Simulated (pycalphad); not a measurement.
CALPHAD calculation (pycalphad, COST 507 light-alloy database (1999)), 1 atm. These are 1990s assessments: newer ones move some temperatures and phases. Kinetics are ignored, which matters at the lower temperatures.

Q: How does the equilibrium phase assembly of Mg-1.79Al-5.6Cu (at.%) change on cooling from 777 °C to 77 °C?

A: 
```tsv
T (°C)	phases above	phases below
593.7	LIQUID	HCP_A3 + LIQUID
517.6	HCP_A3 + LIQUID	HCP_A3 + LAVES_C15 + LIQUID
481.2	HCP_A3 + LAVES_C15 + LIQUID	CUMG2 + HCP_A3 + LAVES_C15
```
Changes were sought between steps of 25 K, so a narrower field can be missed.

Database names, with the compositions (at.%) that they take in these runs: LAVES_C15: Cu 45-47 Mg 33 Al 19-22; CUMG2: Mg 67 Cu 33. HCP_A3 is hcp.
